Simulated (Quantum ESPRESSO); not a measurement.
Field gradients of K2ScInCl6 from a PBE PAW density (pw.x of a modified build of Quantum ESPRESSO, JTH datasets) with the all-electron reconstruction of Petrilli and co-workers, 25 Ha, k-mesh 4×4×4 through Γ:

```yaml
crystal:
  lattice:
    - [0.00000, 5.51180, 5.51180]
    - [5.51180, 0.00000, 5.51180]
    - [5.51180, 5.51180, 0.00000]
  atoms:
    - { symbol: K, position: [0.75000, 0.75000, 0.75000] }
    - { symbol: K, position: [0.25000, 0.25000, 0.25000] }
    - { symbol: Sc, position: [0.00000, 0.00000, 0.00000] }
    - { symbol: In, position: [0.50000, 0.50000, 0.50000] }
    - { symbol: Cl, position: [0.77334, 0.22666, 0.22666] }
    - { symbol: Cl, position: [0.22666, 0.77334, 0.77334] }
    - { symbol: Cl, position: [0.22666, 0.77334, 0.22666] }
    - { symbol: Cl, position: [0.77334, 0.22666, 0.77334] }
    - { symbol: Cl, position: [0.22666, 0.22666, 0.77334] }
    - { symbol: Cl, position: [0.77334, 0.77334, 0.22666] }
```
Geometry: a computed entry of the Materials Project; it was not checked against measured cells. It is K2ScInCl6 in Fm-3m; whether this form has been observed was not checked. Stability against distortions was not tested. The run has no spin polarisation.

Vzz is the sum of three terms, each taken along its main axis: the smooth valence density, the ions (nucleus and frozen core) with the augmentation charges of all other spheres, and the all-electron minus smooth density in the atom's own sphere. The split hangs on the datasets.  Cores are frozen. Against all-electron runs on small test molecules, this scheme's |Vzz| missed by −3 to −9 % on Cl.

```csv
site,smooth valence density,ions and other spheres,own sphere,Vzz (a.u.)
"Cl (atoms 5, 6, 7, 8, 9, 10)",-0.173,0.217,?,?
```

Problem. Complete the blanks.

Solution. 
- Cl (atoms 5, 6, 7, 8, 9, 10), own sphere: 0.578
- Cl (atoms 5, 6, 7, 8, 9, 10), Vzz (a.u.): 0.622
